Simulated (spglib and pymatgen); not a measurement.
## CeSbAu in P6₃/mmc

Space group P6₃/mmc (No. 194); a = 4.7179 Å, b = 4.7179 Å, c = 7.9803 Å, α = 90.00°, β = 90.00°, γ = 120.00°

```json
[
 {"atom": "Ce", "site": "2a", "symmetry": "-3m.", "x": "0.0000", "y": "0.0000", "z": "0.0000"},
 {"atom": "Sb", "site": "2d", "symmetry": "-6m2", "x": "0.6667", "y": "0.3333", "z": "0.2500"},
 {"atom": "Au", "site": "2c", "symmetry": "-6m2", "x": "0.3333", "y": "0.6667", "z": "0.2500"}
]
```

Problem. Generate every atomic position in the conventional cell.

Solution. 6 atoms, in fractional coordinates:

```
atom       x       y       z
----  ------  ------  ------
Ce    0.0000  0.0000  0.0000
Ce    0.0000  0.0000  0.5000
Sb    0.3333  0.6667  0.7500
Sb    0.6667  0.3333  0.2500
Au    0.3333  0.6667  0.2500
Au    0.6667  0.3333  0.7500
```

Structure: Materials Project mp-1018676, relaxed with DFT. Worked out with spglib and pymatgen to 0.01 Å.
